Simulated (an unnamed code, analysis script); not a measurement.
# Energy of spin spirals in NaNiO2, part 2 of 2

Does a spiral lie below the collinear start of NaNiO2, and how stiff are the moments?

unnamed code; PBEsol, PAW set soft_1 (files made for PBE).

So far, energy a cell from q = 0 (meV): step 5 (q = (-0.625, -0.375, 0)) 16.6.

## (6) q = (-0.5, -0.5, 0)

Level of this step: unnamed-code DFT, spin spiral by the generalised Bloch theorem, no spin-orbit coupling; PBEsol, PAW set soft_1; PAW set soft_1 (unnamed code).

input.yaml reads:

```yaml
crystal:
  lattice:
    - [2.665, -1.43, 0.0]
    - [2.665, 1.43, 0.0]
    - [-1.9576592612, 0.0, 5.2359975379]
  atoms:
    - { symbol: Na, position: [0.5, 0.5, 0.5] }
    - { symbol: Ni, position: [0.0, 0.0, 0.0], spin: 0.72, spin_axis: [1.0, 0.0, 0.0] }
    - { symbol: O, position: [0.278, 0.278, 0.795] }
    - { symbol: O, position: [0.722, 0.722, 0.205] }
kpoints:
  mp_grid: { grid: [16, 16, 8] }
hamiltonian:
  xc: pbesol
  pseudopotentials: { kind: paw, paw: { folder: soft_1 }, xc_functional: pbe }
scf:
  occupations: { method: fermi_dirac, width: 0.05 }
  max_iter: 120
  convergence: { dr2_threshold: 1.0e-08 }
  lower_state_search: "off"
basis:
  ecutwfc: 420.0
magnetization:
  noncollinear: true
  spin_spiral: { q: [-0.5, -0.5, 0.0] }
checkpoint:
  read: start
```

Started as:

```sh
$ dft run input.yaml --threads 1 --pin off --max-ram 2048MiB --backend cpu --events-out ev --progress --plain --runs-dir out
```

Numbers of over 12 decimals in the logs are rounded to 6 here.

Log:

```text
[...]
Crystal: 4 atoms, lattice volume = 39.908 Å³
Basis set: ecut = 420 eV, 775 PW (Γ)
Bands: 48, of which v1, the nominal top of the filled ones, is band 39 counted from 1 (38 counted from 0)
Symmetry: 2 space group operations
k-points: 554 of 2048
[...]
site 1: m = (+0.7235, -0.0000, +0.0000) μB, |m| = 0.7235 μB  (R = 0.81 Å)
  site 2: m = (-0.0166, +0.0936, +0.0000) μB, |m| = 0.0951 μB  (R = 0.81 Å)
  site 3: m = (-0.0166, -0.0936, +0.0000) μB, |m| = 0.0951 μB  (R = 0.81 Å)
Free energy (F): -8401.943474 eV
[...]
Internal energy: -8401.933149 eV  (E = F + TS)
E sigma→0 (E₀):  -8401.938312 eV
Entropy (-TS):   -0.010324 eV (-2.581 meV/atom)
Fermi energy:    9.409489 eV
[...]
[key lines of the parts left out:]
SCF converged after 10 iterations
Magnetization: |M| = 0.6420 μB,  M = (+0.6420, -0.0000, +0.0000) μB
```

The job ended after 7.8 min (1 thread of Arm Neoverse V2, shared host; peak memory 1.7 GiB).

The energy of the cell lies 17.9 meV above that at q = 0, and the largest moment is 0.723 μB against 0.718 μB.

## (7) q = (-0.375, 0.375, 0)

Changes to input.yaml since step 6:

```diff
@@ -24,3 +24,3 @@
   noncollinear: true
-  spin_spiral: { q: [-0.5, -0.5, 0.0] }
+  spin_spiral: { q: [-0.375, 0.375, 0.0] }
 checkpoint:
```

Log:

```text
[...]
Crystal: 4 atoms, lattice volume = 39.908 Å³
Basis set: ecut = 420 eV, 775 PW (Γ)
Bands: 48, of which v1, the nominal top of the filled ones, is band 39 counted from 1 (38 counted from 0)
Symmetry: 2 space group operations
k-points: 554 of 2048
[...]
site 1: m = (+0.6923, +0.0000, +0.0000) μB, |m| = 0.6923 μB  (R = 0.81 Å)
  site 2: m = (+0.1078, +0.0000, +0.0000) μB, |m| = 0.1078 μB  (R = 0.81 Å)
  site 3: m = (+0.1078, +0.0000, +0.0000) μB, |m| = 0.1078 μB  (R = 0.81 Å)
Free energy (F): -8401.944687 eV
[...]
Internal energy: -8401.937753 eV  (E = F + TS)
E sigma→0 (E₀):  -8401.941220 eV
Entropy (-TS):   -0.006935 eV (-1.734 meV/atom)
Fermi energy:    9.402461 eV
[...]
[key lines of the parts left out:]
SCF converged after 9 iterations
Magnetization: |M| = 0.8747 μB,  M = (+0.8747, +0.0000, +0.0000) μB
```

The job ended after 7.4 min (1 thread; peak memory 1.7 GiB).

The energy of the cell lies 16.6 meV above that at q = 0, and the largest moment is 0.692 μB against 0.718 μB.

## (8) q = (0, 0, 0.5)

Changes to input.yaml since step 7:

```diff
@@ -24,3 +24,3 @@
   noncollinear: true
-  spin_spiral: { q: [-0.375, 0.375, 0.0] }
+  spin_spiral: { q: [0.0, 0.0, 0.5] }
 checkpoint:
```

Log:

```text
[...]
Crystal: 4 atoms, lattice volume = 39.908 Å³
Basis set: ecut = 420 eV, 775 PW (Γ)
Bands: 48, of which v1, the nominal top of the filled ones, is band 39 counted from 1 (38 counted from 0)
Symmetry: 2 space group operations
k-points: 554 of 2048
[...]
site 1: m = (+0.7079, +0.0000, +0.0000) μB, |m| = 0.7079 μB  (R = 0.81 Å)
  site 2: m = (+0.0897, +0.0674, +0.0000) μB, |m| = 0.1122 μB  (R = 0.81 Å)
  site 3: m = (+0.0897, -0.0674, +0.0000) μB, |m| = 0.1122 μB  (R = 0.81 Å)
Free energy (F): -8401.962214 eV
[...]
Internal energy: -8401.954480 eV  (E = F + TS)
E sigma→0 (E₀):  -8401.958347 eV
Entropy (-TS):   -0.007734 eV (-1.934 meV/atom)
Fermi energy:    9.407836 eV
[...]
[key lines of the parts left out:]
SCF converged after 8 iterations
Magnetization: |M| = 0.9093 μB,  M = (+0.9093, +0.0000, +0.0000) μB
```

Wall time 7 min (1 thread); peak memory 1.6 GiB.

The energy of the cell lies 0.881 meV below that at q = 0, and the largest moment is 0.708 μB against 0.718 μB.

6 more runs differ from these in the same keys alone and are tabled below.

## (9) Analysis

| q (reciprocal lattice) | path length (1/Å) | E(q) − E(0) (meV a magnetic atom) | \|m\| Ni no. 2 (μB) |
| --- | --- | --- | --- |
| (0, 0, 0) | 0.000 | 0.00 | 0.72 |
| (-0.125, 0.125, 0) | 0.549 | 4.00 | 0.69 |
| (-0.25, 0.25, 0) | 1.098 | 8.83 | 0.68 |
| (-0.375, 0.375, 0) | 1.648 | 16.65 | 0.69 |
| (-0.5, 0.125, 0) | 2.194 | 12.60 | 0.69 |
| (-0.5, -0.125, 0) | 2.827 | 12.60 | 0.69 |
| (-0.625, -0.375, 0) | 3.373 | 16.65 | 0.69 |
| (-0.5, -0.5, 0) | 3.922 | 17.86 | 0.72 |
| (-0.375, -0.375, 0) | 4.237 | 12.31 | 0.71 |
| (-0.125, -0.125, 0) | 4.866 | 0.89 | 0.70 |
| (0, 0, 0) | 5.180 | 0.00 | 0.72 |
| (0, 0, 0.5) | 5.780 | -0.88 | 0.71 |

## (10) Summary of results

| Quantity | Value |
| --- | --- |
| lowest point of the path | q = (0, 0, 0.5), -0.881 meV a magnetic atom from q = 0 |
| highest point | 17.9 meV a magnetic atom |

The state at q = (0, 0, 0.5) lies 0.881 meV a magnetic atom below the ferromagnetic start, so that start is not the lowest state; a flat spiral with q made of halves, on one magnetic atom a cell, is a collinear order of a doubled cell. The moments change by at most 6 % from their size at q = 0, so they are nearly rigid. No spin model is given, since a fit of a few shells misses single points by over 4 % of their range. The 11 spiral runs took 1.9 h of wall time, added up. Without a U, semilocal functionals delocalise the d or f electrons of such compounds, which shrinks moments, overestimates superexchange, narrows or closes the gap and can change the order. Energies are free energies at a smearing of 0.05 eV, and with partly filled levels differences shift, at times strongly, as the smearing goes to zero. In doubt: the program's search for lower states was switched off, so a lower magnetic state than those reached may exist.

[Logs and program files are shortened in this print: banners, set-up blocks, solver, clock and traceback lines can be left out without a mark of their own.]

[Logs are printed without paths, hosts, clocks, repeated set-up lines and the standing remarks that a program may print on its own settings, such as how far it seeks lower states.]

[Hosts, paths, dates, database ids (printed as entryN), source tags and the programs' standing remarks are cut or masked in the printed files.]
